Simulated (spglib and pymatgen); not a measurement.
BaSn₅ structure problem

```
CELL_PARAMETERS angstrom
      5.38735     0.00000     0.00000
     -2.69368     4.66558     0.00000
      0.00000     0.00000     7.31306
ATOMIC_POSITIONS crystal
  Ba 0.00000 0.00000 0.50000
  Sn 0.66667 0.33333 0.79599
  Sn 0.33333 0.66667 0.20401
  Sn 0.33333 0.66667 0.79599
  Sn 0.66667 0.33333 0.20401
  Sn 0.00000 0.00000 0.00000
```

Problem. Give the reciprocal lattice vectors (with 2π) and the volume of the Brillouin zone.

Solution. rows in 1/Å:
```
1.1663  0.6734  0.0000
0.0000  1.3467  0.0000
0.0000  0.0000  0.8592
```

Zone volume 1.349 Å⁻³.

Problem. How many irreducible k-points remain of a Γ-centred 12×12×6 mesh, with time reversal?

Solution. 76 of 864.

The structure is the DFT-relaxed one (GGA, GGA+U or r2SCAN) of Materials Project entry mp-571353. Worked out with spglib and pymatgen to 0.01 Å.
